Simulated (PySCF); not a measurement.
Gas-phase reaction: AlCH3 + 2 C3H8 → Al(CH3)3 + C4H10 (isobutane)

Method: PySCF energies plus ideal-gas RRHO corrections (1 bar). † marks an energy on the PBE0/def2-TZVP geometry and frequencies; other levels use their own. All species are closed-shell singlets. AlCH3: computed as isolated molecules; such fragments, hydroxides, amides, oligomers or adducts are transient or little studied in the gas.

PBE/def2-TZVP† gives ΔH°(298 K) = -154 kJ.

Question: What do BLYP/def2-TZVP†, PBE0/def2-TZVP, M06-2X/def2-TZVP† give?

Answer: BLYP/def2-TZVP†: -135 kJ; PBE0/def2-TZVP: -159 kJ; M06-2X/def2-TZVP†: -164 kJ. For scale, ΔH°(298 K) is -154 kJ at this level, -164 kJ at ωB97M-V/def2-TZVP†, and runs from -183 to -116 kJ over the 17 levels computed.
